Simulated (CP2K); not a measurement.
Band structure of KGaP2H2O6 (P1, 24 atoms in the cell).

```xyz
24
Lattice="5.2567 0.0000 0.0000 -2.6284 4.5524 0.0000 0.0000 0.0000 12.2582" Properties=species:S:1:pos:R:3 pbc="T T T"
K      0.0518     3.0905     6.7175
K      2.6152     1.5364     0.6275
Ga     2.6455     1.6461     4.2994
Ga    -0.0712     3.0004    10.4175
P     -0.0086    -0.0186     4.9127
P     -0.0343    -0.0025    11.1153
H     -0.0595     0.0759     3.3418
H     -0.0254    -0.0458     9.5737
P      0.1355     3.1227     2.8145
P      2.5896     1.5067     8.9466
H     -0.0372     2.9712     1.6196
H      2.7143     1.6203     7.7404
O      3.9201     0.7556     5.4688
O      1.3261     3.8074    11.5323
O      2.6178     3.0049     5.5423
O     -1.3113     3.7762    11.5660
O      1.3066     0.5384     5.4974
O     -0.0356     1.5124    11.6106
O     -1.1459     2.2920     3.1503
O      2.4591    -0.0666     9.2315
O      1.3446     2.3786     3.1078
O      3.8106     2.3091     9.3699
O      0.0146     4.4896     3.2030
O      1.4614     2.2235     9.3107
```

Computed with CP2K with LDA (Pade form), GPW, DZVP-MOLOPT-SR-GTH basis, GTH-PADE potentials (GTH_POTENTIALS).

Settings: CUTOFF = 600 Ry; REL_CUTOFF = 40 Ry; SMEAR/METHOD = FERMI_DIRAC; ELECTRONIC_TEMPERATURE = 1160.45 K; KPOINTS/SCHEME = MONKHORST-PACK 3 3 1; XC_FUNCTIONAL = PADE; K/BASIS_SET = DZVP-MOLOPT-SR-GTH; K/POTENTIAL = GTH-PADE-q9; Ga/BASIS_SET = DZVP-MOLOPT-SR-GTH; Ga/POTENTIAL = GTH-PADE-q13; P/BASIS_SET = DZVP-MOLOPT-SR-GTH; P/POTENTIAL = GTH-PADE-q5; H/BASIS_SET = DZVP-MOLOPT-SR-GTH; H/POTENTIAL = GTH-PADE-q1.

The starting cell comes from a database of published, mostly measured structures (it also holds non-ambient and calculated ones), without a prior relaxation at this level. Its atoms were displaced at random from the sites of space group no. 186. Values carry the incompleteness of an atom-centred basis.

Q: Predict the gap along the standard path and the places of the band edges.

A: The gap along the path is 4.23 eV, direct at Γ to within 0.01 eV.

Levels in eV from the top of the valence band on the SCF mesh, bands 67 to 71:
```tsv
point	67	68	69	70	71
Γ	-0.67	-0.56	-0.27	0.00	4.23
M	-0.90	-0.84	-0.75	-0.52	5.22
K	-0.88	-0.76	-0.75	-0.58	5.46
A	-0.67	-0.56	-0.27	0.00	4.44
L	-0.90	-0.84	-0.75	-0.52	5.25
H	-0.88	-0.78	-0.75	-0.58	5.49
```

Higher empty bands are left out: an atom-centred basis made for the valence describes them poorly.
